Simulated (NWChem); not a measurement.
System: CH₄Cl₂OSi; SMILES [SiH](OC)(Cl)Cl

```xyz
9

Si    -0.0859    -0.1157     0.4614
Cl     1.7949     0.5099    -0.1385
Cl    -0.4187    -2.0388    -0.1733
O     -1.2486     0.8099    -0.2182
C     -1.3325     2.2351    -0.1527
H     -0.1042    -0.0897     1.9360
H     -2.2384     2.5310    -0.6861
H     -1.4014     2.5810     0.8858
H     -0.4639     2.6990    -0.6326
```
Atoms are numbered in this order, from 1.

All runs: NWChem. Pople sets run with spherical d functions. Medium grid unless said otherwise, to which SCAN and Minnesota functionals are sensitive. Coordinates come from a B3LYP/6-31G* (spherical d) optimisation. Total energies of different functionals are on different scales.

```
level                               energy (Ha)  highest occupied level (eV)  orbital gap (eV)  dipole (D)
----------------------------------  -----------  ---------------------------  ----------------  ----------
B3LYP/6-31G*                         -1325.7445                        -8.62              8.89        2.77
PBE/6-31G*                           -1325.0283                        -7.28              6.78        2.68
BHandHLYP/6-31G*                     -1325.6415                       -10.42             11.94        2.91
M05-2X/6-31G*                        -1325.6504                       -10.54             12.00        2.95
PW91/6-31G*                          -1325.6074                        -7.33              6.79        2.69
MN15/6-31G*                          -1325.1939                        -9.76             10.84        2.85
LDA (Slater exchange, VWN5)/6-31G*   -1320.6496                        -7.38              6.66        2.72
B97-2/6-31G*                         -1325.7413                        -8.67              9.10        2.82
TPSSh/6-31G*                         -1325.7503                            ?                 ?        2.81
```

Task: Complete the blanks.

Result: 
- TPSSh/6-31G*, highest occupied level (eV): -8.10
- TPSSh/6-31G*, orbital gap (eV): 8.20
